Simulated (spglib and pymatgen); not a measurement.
Film: ReOs, P-6m2 (No. 187), a = b = 2.7573 Å, c = 4.3824 Å, α = β = 90.00°, γ = 120.00°.

Substrate: Si, Fd-3m, origin choice 1 (No. 227), a = b = c = 5.4437 Å, α = β = γ = 90.00°; face (111).

Task: Find a small coincidence cell for low-index faces of ReOs on Si (111), and its misfit.

Result: One answer among several that fit: lattice matching after Zur and McGill, cells up to 250 Å², about 3 % in length and 1 % in angle, strain as put on the film; geometry alone, chemistry at the interface ignored.

| film face | film meshes | substrate meshes | area (Å²) | side 1 (Å) | side 2 (Å) | angle (°) | strain 1 (%) | strain 2 (%) |
|---|---|---|---|---|---|---|---|---|
| (001) | 13 | 7 | 89.8 | 10.18 | 10.18 | 60.0 | +2.4 | +2.4 |
| (100) | 10 | 9 | 115.5 | 10.18 | 11.55 | 79.1 | -1.7 | -2.7 |
| (110) | 7 | 12 | 154.0 | 10.18 | 15.40 | 79.1 | +2.0 | +2.8 |
| (101) | 11 | 12 | 154.0 | 6.67 | 23.10 | 90.0 | +2.9 | -1.1 |

Si: The structure is the DFT-relaxed one (GGA, GGA+U or r2SCAN) of Materials Project entry mp-149.

Coordinates from mp-1219509 of the Materials Project (computed, not measured). Worked out with spglib and pymatgen to 0.01 Å.
